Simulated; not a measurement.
Cl3Gd (SMILES [Cl][Gd]([Cl])[Cl]), multiplicity 8, at a GFN2-xTB geometry (such geometries of metal compounds can be far from the true shape) (core potentials on Gd); BHLYP/def2-SV(P).

Input for the program:
Input for the program:
```yaml
crystal:
  periodic: [false, false, false]
  atoms:
    - {symbol: Gd, position_ang: [0.28229542, -0.04901644, -0.05476300]}
    - {symbol: Cl, position_ang: [2.69267389, -0.56285466, -0.58782680]}
    - {symbol: Cl, position_ang: [-1.79896448, -0.35027554, 1.45095180]}
    - {symbol: Cl, position_ang: [-1.95646863, 1.09766270, -0.65695841]}
basis:
  gaussian:
    orbitals: def2-SV_P_.json
hamiltonian:
  xc: {name: BHLYP}
magnetization: {spin_polarized: true, initial_magnetization: 7}
```
The basis file holds def2-SV(P) in the JSON format of the Basis Set Exchange.

**Question.** Write the output that the program gives for this input, abridged.

**Answer.** 
```
Functional definition: BHLYP
basis functions trapped inside cores are left out: 1
1166 factors; integrals over basis functions are off by at most 2.9e-4 eV
mean field evaluation 1: about -58374.7827 eV, gradient 5.9e1 eV
mean field evaluation 2: about -57489.1272 eV, gradient 6.7e2 eV
mean field evaluation 4: about -58384.4708 eV, gradient 4.9e0 eV
mean field evaluation 8: about -58384.7743 eV, gradient 8.1e-1 eV
mean field evaluation 16: about -58384.7805 eV, gradient 1.3e-3 eV
mean field -58384.78045111 eV, -2145.6011069528 hartree, gradient 4.3e-5 eV, S^2 15.764081; 2 other end points of the search recorded, 0 dependent functions left out
reference -58384.78063813 eV, -2145.6011138257 hartree; 47, 40 occupied and 75, 82 virtual orbitals, 1166 factors
Total energy: -58384.78063813 eV, -2145.6011138257 hartree
```
